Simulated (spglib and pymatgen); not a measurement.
This cell was written in a non-standard basis with a shifted origin.

```cif
data_Al14Au6Sm2
_chemical_formula_sum 'Al14 Au6 Sm2'
_space_group_name_H-M_alt 'P 1'
_space_group_IT_number 1
_cell_length_a 14.76402
_cell_length_b 8.41528
_cell_length_c 14.76402
_cell_angle_alpha 151.308
_cell_angle_beta 148.237
_cell_angle_gamma 28.692
loop_
_space_group_symop_operation_xyz
  'x, y, z'
loop_
_atom_site_label
_atom_site_type_symbol
_atom_site_fract_x
_atom_site_fract_y
_atom_site_fract_z
_atom_site_occupancy
Al1 Al 0.71428 0.24445 0.41274 1
Al2 Al 0.81712 0.54069 0.49410 1
Al3 Al 0.31712 0.24253 0.59502 1
Al4 Al 0.63292 0.11093 0.09502 1
Al5 Al 0.03200 0.74253 0.30990 1
Al6 Al 0.89656 0.24637 0.01558 1
Al7 Al 0.21428 0.74445 0.91274 1
Al8 Al 0.53200 0.61093 0.99410 1
Al9 Al 0.13292 0.04069 0.80990 1
Al10 Al 0.29564 0.87797 0.23046 1
Al11 Al 0.11144 0.44821 0.83138 1
Al12 Al 0.79564 0.94821 0.51558 1
Al13 Al 0.61144 0.74637 0.73046 1
Al14 Al 0.39656 0.37797 0.33138 1
Au1 Au 0.39146 0.24445 0.08992 1
Au2 Au 0.53711 0.74445 0.23557 1
Au3 Au 0.03711 0.59880 0.41274 1
Au4 Au 0.89146 0.39010 0.91274 1
Au5 Au 0.21428 0.09880 0.58992 1
Au6 Au 0.71428 0.89010 0.73557 1
Sm1 Sm 0.46428 0.49445 0.66274 1
Sm2 Sm 0.96428 0.99445 0.16274 1
```

Task: What is the symmetry of this crystal? Give space group, standard cell and sites.

Result: Trigonal, point group -3m, Pearson symbol hR22; the primitive cell holds 22 atoms. Sites, in one of the equivalent choices of origin:

Space group R-3c, hexagonal axes (No. 167); a = b = 8.080 Å, c = 21.011 Å, α = β = 90.00°, γ = 120.00°

```json
[
 {"atom": "Sm", "site": "6b", "symmetry": "-3.", "x": "0.0000", "y": "0.0000", "z": "0.0000"},
 {"atom": "Al", "site": "36f", "symmetry": "1", "x": "0.0102", "y": "0.2047", "z": "0.1369"},
 {"atom": "Al", "site": "6a", "symmetry": "32", "x": "0.0000", "y": "0.0000", "z": "0.2500"},
 {"atom": "Au", "site": "18e", "symmetry": ".2", "x": "0.3228", "y": "0.3228", "z": "0.7500"}
]
```

Structure: Materials Project mp-16626, relaxed with DFT. (spglib and pymatgen; tolerance 0.01 Å.)
